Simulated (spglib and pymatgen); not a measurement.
Simulated powder pattern, Cu Kα1, λ = 1.54056 Å (kinematic, ideal powder, no thermal factors, no anomalous dispersion; the 14 strongest lines at most, above 1 %, up to 2θ = 90°):

```csv
2θ (°),I/Imax (%)
20.37,9.6
28.89,18
29.03,18
32.35,100
34.82,10
34.91,10
38.47,9.2
38.59,9.1
41.42,15
46.48,8.5
46.67,8.4
48.91,6.0
51.00,8.6
69.84,9.1
```

Which structure gives this pattern?
A. KCNO, Ima2 (No. 46), a = 7.1574 Å, b = 6.1459 Å, c = 6.1759 Å, α = β = γ = 90.00°
B. KCSN, Ima2 (No. 46), a = 7.9105 Å, b = 6.7590 Å, c = 6.7508 Å, α = β = γ = 90.00°
C. KAg(NO3)2, P2₁/c (No. 14), a = 8.4469 Å, b = 5.0349 Å, c = 14.4503 Å, α = γ = 90.00°, β = 99.72°
D. KH(CO2)2, P2₁/c (No. 14), a = 4.4899 Å, b = 12.9238 Å, c = 7.9903 Å, α = γ = 90.00°, β = 105.46°

A, KCNO, Ima2 (No. 46), a = 7.1574 Å, b = 6.1459 Å, c = 6.1759 Å, α = β = γ = 90.00°

Other candidates: KCSN, DFT-relaxed, Materials Project mp-1223509; KAg(NO3)2, DFT-relaxed, Materials Project mp-18429; KH(CO2)2, DFT-relaxed, Materials Project mp-1203452.

Structure: Materials Project mp-1223463, relaxed with DFT. By spglib and pymatgen, symprec 0.01 Å.
